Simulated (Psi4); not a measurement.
H₅Ge₂, charge +1, singlet, geometry from GFN2-xTB (a state made from the parent by changing its charge), with bond 4-1 at 2.0 times its length; PBE0/def2-SVP run with Psi4.

Psi4 was given this input:
```
memory 2 GB

molecule mol {
1 1
  Ge    1.244633   -0.129807   -0.002017
  Ge   -1.234448    0.129426    0.001698
  H     2.342562    0.963591   -0.010808
  H     2.924182   -2.734398    0.012446
  H    -1.630317   -0.330293    1.376492
  H    -1.439876    1.596060   -0.257142
  H    -1.682693   -0.785066   -1.103559
}

set basis def2-svp
set reference rks
set e_convergence 1e-10

energy('pbe0')
print_variables()
```

It wrote (shortened):

```
   => Loading Basis Set <=

    Name: DEF2-SVP
    Role: ORBITAL
    Keyword: BASIS

         ---------------------------------------------------------
                                   SCF
               by Justin Turney, Rob Parrish, Andy Simmonett
                          and Daniel G. A. Smith
                              RKS Reference
         ---------------------------------------------------------

  ==> Geometry <==

    Molecular point group: c1
    Full point group: C1

    Geometry (in Angstrom), charge = 1, multiplicity = 1:

       Center              X                  Y                   Z               Mass
    ------------   -----------------  -----------------  -----------------  -----------------
         GE           1.236320900031    -0.121118144530    -0.001977652702    73.921177761000
         GE          -1.242760099969     0.138114855470     0.001737347298    73.921177761000
         H            2.334249900031     0.972279855470    -0.010768652702     1.007825032230
         H            2.915869900031    -2.725709144530     0.012485347298     1.007825032230
         H           -1.638629099969    -0.321604144530     1.376531347298     1.007825032230
         H           -1.448188099969     1.604748855470    -0.257102652702     1.007825032230
         H           -1.691005099969    -0.776377144530    -1.103519652702     1.007825032230

  Running in c1 symmetry.

  Rotational constants: A =      1.23233  B =      0.06588  C =      0.06406 [cm^-1]
  Rotational constants: A =  36944.46714  B =   1975.00296  C =   1920.42419 [MHz]
  Nuclear repulsion =  292.870762068809313

  Charge       = 1
  Multiplicity = 1
  Electrons    = 68
  Nalpha       = 34
  Nbeta        = 34

  ==> Algorithm <==

  SCF Algorithm Type is DF.
  DIIS enabled.
  MOM disabled.
  Fractional occupation disabled.
  Guess Type is SAD.
  Energy threshold   = 1.00e-10
  Density threshold  = 1.00e-06
  Integral threshold = 1.00e-12

  ==> Primary Basis <==

  Basis Set: DEF2-SVP
    Blend: DEF2-SVP
    Number of shells: 39
    Number of basis functions: 89
    Number of Cartesian functions: 95
    Spherical Harmonics?: true
    Max angular momentum: 2

  ==> DFT Potential <==

   => LibXC <=

    Version 7.1.2
    S. Lehtola, C. Steigemann, M. J. T. Oliveira, and M. A. L. Marques,  SoftwareX 7, 1–5 (2018) (10.1016/j.softx.2017.11.002)

   => Composite Functional: PBE0 <=

    PBE0 Hyb-GGA Exchange-Correlation Functional

    C. Adamo and V. Barone,  J. Chem. Phys. 110, 6158 (1999) (10.1063/1.478522)
    M. Ernzerhof and G. E. Scuseria,  J. Chem. Phys. 110, 5029 (1999) (10.1063/1.478401)

    Deriv               =              1
    GGA                 =           TRUE
    Meta                =          FALSE

    Exchange Hybrid     =           TRUE
    MP2 Hybrid          =          FALSE

   => Exchange Functionals <=

    0.7500   Perdew, Burke & Ernzerhof

   => Exact (HF) Exchange <=

    0.2500               HF

   => Correlation Functionals <=

    1.0000   Perdew, Burke & Ernzerhof

   => LibXC Density Thresholds  <==

    XC_HYB_GGA_XC_PBEH:  1.00E-15

   => Molecular Quadrature <=

    Radial Scheme          =       TREUTLER
    Pruning Scheme         =           NONE
    Nuclear Scheme         =       TREUTLER

    Blocking Scheme        =         OCTREE
    BS radius alpha        =              1
    Pruning alpha          =              1
    Radial Points          =             75
    Spherical Points       =            302
    Total Points           =         151965
    Total Blocks           =           1190
    Max Points             =            256
    Max Functions          =             84
    Weights Tolerance      =       1.00E-15

   => Loading Basis Set <=

    Name: (DEF2-SVP AUX)
    Role: JKFIT
    Keyword: DF_BASIS_SCF

  ==> Integral Setup <==

  SCF_SUBTYPE=INCORE selected. In-core MEM_DF algorithm will be used.
  Using in-core AOs.

  ==> MemDFJK: Density-Fitted J/K Matrices <==

    J tasked:                   Yes
    K tasked:                   Yes
    wK tasked:                   No
    Algorithm:                 Core
    Schwarz Cutoff:           1E-12
    Mask sparsity (%):       5.4034
    Fitting Condition:        1E-10

   => Auxiliary Basis Set <=

  Basis Set: (DEF2-SVP AUX)
    Blend: DEF2-UNIVERSAL-JKFIT
    Number of shells: 150
    Number of basis functions: 622
    Number of Cartesian functions: 842
    Spherical Harmonics?: true
    Max angular momentum: 5

  Minimum eigenvalue in the overlap matrix is 6.4035693213E-03.
  Reciprocal condition number of the overlap matrix is 1.5214116050E-03.
    Using symmetric orthogonalization.

  ==> Pre-Iterations <==

  SCF Guess: Superposition of Atomic Densities via on-the-fly atomic UHF (no occupation information).

   -------------------------
    Irrep   Nso     Nmo
   -------------------------
     A         89      89
   -------------------------
    Total      89      89
   -------------------------

  ==> Iterations <==

                           Total Energy        Delta E     RMS |[F,P]|

   @DF-RKS iter SAD: -4148.98653247223046   -4.14899e+03   0.00000e+00
   @DF-RKS iter   1: -4152.82008057940584   -3.83355e+00   3.67349e-02 DIIS/ADIIS
   @DF-RKS iter   2: -4147.54659826531406    5.27348e+00   7.43466e-02 DIIS/ADIIS
   @DF-RKS iter   3: -4155.20291107873982   -7.65631e+00   1.04538e-02 DIIS/ADIIS
   @DF-RKS iter   4: -4155.26248439470237   -5.95733e-02   5.25813e-03 DIIS/ADIIS
   @DF-RKS iter   5: -4155.46197117424344   -1.99487e-01   1.65414e-03 DIIS/ADIIS
   @DF-RKS iter   6: -4155.47185017681386   -9.87900e-03   1.11519e-03 DIIS/ADIIS
   @DF-RKS iter   7: -4155.48813930470897   -1.62891e-02   4.66631e-04 DIIS/ADIIS
   @DF-RKS iter   8: -4155.49084585973560   -2.70656e-03   1.10111e-04 DIIS/ADIIS
   @DF-RKS iter   9: -4155.49099853689768   -1.52677e-04   1.69293e-05 DIIS
   @DF-RKS iter  10: -4155.49100172483395   -3.18794e-06   4.52275e-06 DIIS
   @DF-RKS iter  11: -4155.49100195537630   -2.30542e-07   1.39111e-06 DIIS
   @DF-RKS iter  12: -4155.49100197856114   -2.31848e-08   2.65521e-07 DIIS
   @DF-RKS iter  13: -4155.49100197941698   -8.55835e-10   5.48581e-08 DIIS
   @DF-RKS iter  14: -4155.49100197944699   -3.00133e-11   3.95563e-09 DIIS
  Energy and wave function converged.

  ==> Post-Iterations <==

   Electrons on quadrature grid:
      Ntotal   =   67.9999978630 ; deviation = -2.137e-06

    Orbital Energies [Eh]
    ---------------------

    Doubly Occupied:

       1A   -399.333914     2A   -399.268993     3A    -50.175215
       4A    -50.112852     5A    -44.671640     6A    -44.668544
       7A    -44.666987     8A    -44.608178     9A    -44.605897
      10A    -44.605806    11A     -6.557040    12A     -6.495397
      13A     -4.721440    14A     -4.710574    15A     -4.706353
      16A     -4.656257    17A     -4.649757    18A     -4.649470
      19A     -1.513862    20A     -1.511401    21A     -1.508135
      22A     -1.500532    23A     -1.499555    24A     -1.450832
      25A     -1.448328    26A     -1.448152    27A     -1.444090
      28A     -1.443903    29A     -0.802046    30A     -0.724449
      31A     -0.563229    32A     -0.561896    33A     -0.540890
      34A     -0.443740

    Virtual:

      35A     -0.341777    36A     -0.332366    37A     -0.205060
      38A     -0.138967    39A     -0.128108    40A     -0.114436
      41A     -0.073833    42A     -0.015585    43A      0.051514
      44A      0.088106    45A      0.101325    46A      0.116427
      47A      0.116953    48A      0.127698    49A      0.159156
      50A      0.171974    51A      0.174197    52A      0.230578
      53A      0.273543    54A      0.296481    55A      0.314771
      56A      0.339473    57A      0.348397    58A      0.373103
      59A      0.378528    60A      0.452112    61A      0.595763
      62A      0.696612    63A      0.700809    64A      0.725727
      65A      1.172468    66A      1.239134    67A      1.246895
      68A      1.286853    69A      1.329101    70A      1.343301
      71A      1.363387    72A      1.387284    73A      1.390998
      74A      1.569046    75A      1.573578    76A      1.665527
      77A      1.685945    78A      1.750554    79A      1.753614
      80A      2.134506    81A      2.148914    82A      2.158420
      83A      2.289688    84A      2.320492    85A      2.341386
      86A      2.414604    87A      2.484883    88A      2.550921
      89A      2.553082

    Final Occupation by Irrep:
              A
    DOCC [    34 ]
    NA   [    34 ]
    NB   [    34 ]

  @DF-RKS Final Energy: -4155.49100197944699

   => Energetics <=

    Nuclear Repulsion Energy =            292.8707620688093130
    One-Electron Energy =               -6360.3167110179219890
    Two-Electron Energy =                2031.9060571262587018
    DFT Exchange-Correlation Energy =    -119.9511101565930034
    Empirical Dispersion Energy =           0.0000000000000000
    VV10 Nonlocal Energy =                  0.0000000000000000
    Total Energy =                      -4155.4910019794469918

Computation Completed

Properties will be evaluated at   0.000000,   0.000000,   0.000000 [a0]

Properties computed using the SCF density matrix

 Multipole Moments:

 ------------------------------------------------------------------------------------
     Multipole            Electronic (a.u.)      Nuclear  (a.u.)        Total (a.u.)
 ------------------------------------------------------------------------------------

 L = 1.  Multiply by 2.5417464519 to convert [e a0] to [Debye]
 Dipole X            :          0.3106909            0.5031265            0.8138175
 Dipole Y            :          1.1086076           -1.3280371           -0.2194295
 Dipole Z            :         -0.0145135            0.0187762            0.0042627
 Magnitude           :                                                    0.8428917

 ------------------------------------------------------------------------------------

  Variable Map:
  ----------------------------------------------------------------------------
  "CURRENT ENERGY"              =>   -4155.491001979447
  "CURRENT REFERENCE ENERGY"    =>   -4155.491001979447
  "DD SOLVATION ENERGY"         =>       0.000000000000
  "DFT FUNCTIONAL TOTAL ENERGY" =>   -4155.491001979447
  "DFT TOTAL ENERGY"            =>   -4155.491001979447
  "DFT VV10 ENERGY"             =>       0.000000000000
  "DFT XC ENERGY"               =>    -119.951110156593
  "GRID ELECTRONS ALPHA"        =>      33.999998931505
  "GRID ELECTRONS BETA"         =>      33.999998931505
  "GRID ELECTRONS TOTAL"        =>      67.999997863011
  "NUCLEAR REPULSION ENERGY"    =>     292.870762068809
  "ONE-ELECTRON ENERGY"         =>   -6360.316711017922
  "PCM POLARIZATION ENERGY"     =>       0.000000000000
  "PE ENERGY"                   =>       0.000000000000
  "SCF ITERATION ENERGY"        =>   -4155.491001979447
  "SCF ITERATIONS"              =>      14.000000000000
  "SCF TOTAL ENERGY"            =>   -4155.491001979447
  "TWO-ELECTRON ENERGY"         =>    2031.906057126259
  "XC GRID RADIAL POINTS"       =>      75.000000000000
  "XC GRID SPHERICAL POINTS"    =>     302.000000000000
  "XC GRID TOTAL POINTS"        =>  151965.000000000000

  Array Variable Map:
  ----------------------------------------------------------------------------
  "CURRENT DIPOLE"              =>       0.813817463306 ... 0.004262712554 1 by 3
  "SCF DIPOLE"                  =>       0.813817463306 ... 0.004262712554 1 by 3
  "SCF TOTAL ENERGIES"          =>   -4148.986532472230 ... -4155.491001979447 1 by 15
```
